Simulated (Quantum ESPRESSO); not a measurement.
**A self-consistent single point of Mo (Im-3m, 1 atom in the cell) with Quantum ESPRESSO**

Method of the run: LDA (PZ), GBRV 1.5 ultrasoft (LDA) pseudopotentials (plane waves; Quantum ESPRESSO).

Input:

```fortran
&CONTROL
 calculation = 'scf'
 prefix = 'Mo'
 outdir = './work'
 pseudo_dir = './'
 tprnfor = .true.
 tstress = .true.
/
&SYSTEM
 ibrav = 3
 A = 3.134250000
 nat = 1
 ntyp = 1
 ecutwfc = 40
 ecutrho = 320
 occupations = 'smearing'
 smearing = 'fermi-dirac'
 degauss = 0.0073499
/
&ELECTRONS
 conv_thr = 1.0d-9
/
ATOMIC_SPECIES
Mo    95.9500  mo_lda_v1.uspp.F.UPF
ATOMIC_POSITIONS {angstrom}
Mo    0.000000000    0.000000000    0.000000000
K_POINTS {automatic}
15 15 15  0 0 0
```

Output, abridged:

```
     G-vector sticks info
     --------------------
     sticks:   dense  smooth     PW     G-vecs:    dense   smooth      PW
     Sum         627     315     99                10005     3559     675

     bravais-lattice index     =            3
     lattice parameter (alat)  =       5.9229  a.u.
     unit-cell volume          =     103.8885 (a.u.)^3
     number of atoms/cell      =            1
     number of atomic types    =            1
     number of electrons       =        14.00
     number of Kohn-Sham states=           11
     kinetic-energy cutoff     =      40.0000  Ry
     charge density cutoff     =     320.0000  Ry
     scf convergence threshold =      1.0E-09
     mixing beta               =       0.7000
     number of iterations used =            8  plain     mixing
     Exchange-correlation= SLA  PZ   NOGX NOGC
                           (   1   1   0   0   0   0   0)

     crystal axes: (cart. coord. in units of alat)
               a(1) = (   0.500000   0.500000   0.500000 )
               a(2) = (  -0.500000   0.500000   0.500000 )
               a(3) = (  -0.500000  -0.500000   0.500000 )

     reciprocal axes: (cart. coord. in units 2 pi/alat)
               b(1) = (  1.000000  0.000000  1.000000 )
               b(2) = ( -1.000000  1.000000  0.000000 )
               b(3) = (  0.000000 -1.000000  1.000000 )

     ./mo_lda_v1.uspp.F.UPF
     Pseudo is Ultrasoft + core correction, Zval = 14.0
     Using radial grid of  889 points,  6 beta functions with:
     Q(r) pseudized with  6 coefficients,  rinner =    1.000   1.000   1.000
                                                       1.000   1.000

     atomic species   valence    mass     pseudopotential
     Mo               14.00    95.95000     Mo( 1.00)

     48 Sym. Ops., with inversion, found

   Cartesian axes

     site n.     atom                  positions (alat units)
         1        Mo     tau(   1) = (   0.0000000   0.0000000   0.0000000  )

     number of k points=   120  Fermi-Dirac smearing, width (Ry)=  0.0073

     Number of k-points >= 100: set verbosity='high' to print them.

     Dense  grid:    10005 G-vectors     FFT dimensions: (  30,  30,  30)

     Smooth grid:     3559 G-vectors     FFT dimensions: (  24,  24,  24)

     Initial potential from superposition of free atoms

     starting charge      13.9991, renormalised to      14.0000

     Self-consistent Calculation

     iteration #  1     ecut=    40.00 Ry     beta= 0.70
     Davidson diagonalization with overlap
     ethr =  1.00E-02,  avg # of iterations =  3.0

     Threshold (ethr) on eigenvalues was too large:
     Diagonalizing with lowered threshold

     Davidson diagonalization with overlap
     ethr =  2.60E-04,  avg # of iterations =  2.4

     negative rho (up, down):  5.701E-05 0.000E+00

     total energy              =    -139.48777772 Ry
     estimated scf accuracy    <       0.03785976 Ry

     iteration #  2     ecut=    40.00 Ry     beta= 0.70
     Davidson diagonalization with overlap
     ethr =  2.70E-04,  avg # of iterations =  2.0

     negative rho (up, down):  5.264E-05 0.000E+00

     total energy              =    -139.49791717 Ry
     estimated scf accuracy    <       0.00397138 Ry

     iteration #  3     ecut=    40.00 Ry     beta= 0.70
     Davidson diagonalization with overlap
     ethr =  2.84E-05,  avg # of iterations =  2.6

     negative rho (up, down):  5.287E-05 0.000E+00

     total energy              =    -139.49856812 Ry
     estimated scf accuracy    <       0.00006419 Ry

   [... 2 blocks of this kind left out ...]

     iteration #  6     ecut=    40.00 Ry     beta= 0.70
     Davidson diagonalization with overlap
     ethr =  1.04E-09,  avg # of iterations =  2.0

     negative rho (up, down):  5.303E-05 0.000E+00

     total energy              =    -139.49857899 Ry
     estimated scf accuracy    <          4.4E-09 Ry

     iteration #  7     ecut=    40.00 Ry     beta= 0.70
     Davidson diagonalization with overlap
     ethr =  3.14E-11,  avg # of iterations =  2.0

     negative rho (up, down):  5.304E-05 0.000E+00

     End of self-consistent calculation

     Number of k-points >= 100: set verbosity='high' to print the bands.

     the Fermi energy is    21.4379 ev

!    total energy              =    -139.49857899 Ry
     estimated scf accuracy    <          1.5E-10 Ry
     smearing contrib. (-TS)   =      -0.00166012 Ry
     internal energy E=F+TS    =    -139.49691887 Ry

     The total energy is F=E-TS. E is the sum of the following terms:
     one-electron contribution =     -17.27857272 Ry
     hartree contribution      =      17.44652999 Ry
     xc contribution           =     -19.23520917 Ry
     ewald contribution        =    -120.42966697 Ry

     convergence has been achieved in   7 iterations

     negative rho (up, down):  5.304E-05 0.000E+00

     Forces acting on atoms (cartesian axes, Ry/au):

     atom    1 type  1   force =     0.00000000    0.00000000    0.00000000

     Total force =     0.000000     Total SCF correction =     0.000000

     negative rho (up, down):  5.304E-05 0.000E+00
          total   stress  (Ry/bohr**3)                   (kbar)     P=      -61.31
  -0.00041680   0.00000000  -0.00000000          -61.31        0.00       -0.00
   0.00000000  -0.00041680   0.00000000            0.00      -61.31        0.00
  -0.00000000   0.00000000  -0.00041680           -0.00        0.00      -61.31

   JOB DONE.
```

The run converged in 7 iterations.

The starting cell has typed, rounded lattice constants, without a prior relaxation at this level. Its lattice was rescaled by up to half a per cent. Spin polarisation is off. With a pressure of about -6 GPa the cell is away from its equilibrium volume at this level.
